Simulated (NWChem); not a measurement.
Molecule: C$_{2}$H$_{2}$O$_{3}$S; SMILES OS(=O)(=O)C#C

```xyz
8

C      0.0132    -2.5287     0.0207
C     -0.0066    -1.3191    -0.0015
S     -0.0780     0.3967    -0.1135
O      0.8034     0.8095    -1.1823
O     -1.4560     0.7939    -0.0323
O      0.6057     0.8204     1.2815
H      0.0301    -3.6048     0.0442
H      1.5534     0.9542     1.1204
```
Atoms are numbered in this order, from 1.

Computed with NWChem. Structure relaxed at the PBE0/def2-SVP level. Level TPSS/def2-SVPD: single points from the atomic guess with DIIS by default; each run changes one setting, and all converged runs end within 0.3 mHa of each other.

Which setting needs the most SCF iterations, or fails (occupation smearing of 0.005 Ha; no DIIS, 40 % damping; defaults; DIIS on 3 Fock matrices; level shift of 0.5 Ha throughout)?

no DIIS, 40 % damping, which doesn't converge.
| setting | SCF iterations |
|---|---|
| defaults | 11 |
| DIIS on 3 Fock matrices | 21 |
| level shift of 0.5 Ha throughout | 14 |
| occupation smearing of 0.005 Ha | 11 |
| no DIIS, 40 % damping | not converged in 200 |
